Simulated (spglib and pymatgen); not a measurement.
Simulated powder pattern, Co Kα, λ = 1.79026 Å (kinematic, ideal powder, no thermal factors, no anomalous dispersion; the 14 strongest lines at most, above 1 %, up to 2θ = 90°):

```tsv
2θ (°)	I/Imax (%)
35.70	100
37.87	32
38.68	17
44.31	17
45.02	72
45.20	31
53.38	19
60.40	17
67.30	12
72.47	15
75.27	10
77.21	11
83.34	12
84.80	13
```

Question: Which structure gives this pattern?
A) LaPd, Cmcm (No. 63), a = 3.9859 Å, b = 11.0341 Å, c = 4.6583 Å, α = β = γ = 90.00°
B) P2Pd, C2/c (No. 15), a = 6.8900 Å, b = 5.8575 Å, c = 5.8812 Å, α = γ = 90.00°, β = 121.70°
C) GePd2, P-62m (No. 189), a = b = 6.6931 Å, c = 3.4979 Å, α = β = 90.00°, γ = 120.00°
D) LaPd3, Pm-3m (No. 221), a = b = c = 4.2027 Å, α = β = γ = 90.00°

Answer: A, LaPd, Cmcm (No. 63), a = 3.9859 Å, b = 11.0341 Å, c = 4.6583 Å, α = β = γ = 90.00°

Other candidates: LaPd3, DFT-relaxed, Materials Project mp-674; GePd2, DFT-relaxed, Materials Project mp-423; P2Pd, DFT-relaxed, Materials Project mp-28266.

The structure is the DFT-relaxed one (GGA, GGA+U or r2SCAN) of Materials Project entry mp-1002115. Worked out with spglib and pymatgen to 0.01 Å.
